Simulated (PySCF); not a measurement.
Gas-phase reaction: 6 GeH2Cl2 ⇌ 4 GeH3Cl + 2 GeCl3 + Cl2

Energies from PySCF (xtb for GFN2), thermal terms from the rigid-rotor harmonic-oscillator model, ideal gas at 1 bar. † marks an energy on the PBE0/def2-TZVP geometry and frequencies; other levels use their own. MP2 freezes the core. 6-31G* has spherical d functions here. Open shells (unrestricted): GeCl3 (multiplicity 2); the rest are closed-shell singlets. GFN2 has no spin-polarisation term. Ge: all electrons, no relativistic terms. GeCl3: computed as isolated molecules; such fragments, hydroxides, amides, oligomers or adducts are transient or little studied in the gas. MP2 isn't extrapolated to the basis-set limit; its ΔH°(298 K) is 590.9 kJ in def2-SVP and 589.1 kJ in def2-TZVPP. The harmonic model lacks anharmonicity and excited electronic states, which grow with temperature; levels with a mode under 35 cm⁻¹ are left out.

| level | ΔE electronic, kJ | ΔH°(298 K), kJ | ΔS°(298 K), J/K | ΔG°(1400 K), kJ |
|---|---|---|---|---|
| GFN2-xTB | 417 | 421 | 151 | 223 |
| HF/6-31G* | 541 | 531 | 145 | 334 |
| HF/def2-TZVP† | 535 | 527 | 145 | 331 |
| M06-2X/def2-TZVP† | 557 | 549 | 145 | 353 |
| MP2/def2-SVP† | 599 | 591 | 145 | 395 |
| MP2/def2-TZVPP† | 597 | 589 | 145 | 393 |
| PBE/def2-SVP | 509 | 502 | 149 | 301 |
| r2SCAN/def2-TZVP† | 531 | 523 | 145 | 327 |
ΔH° is lowest at GFN2-xTB and highest at MP2/def2-SVP†. No reference value is set beside these.
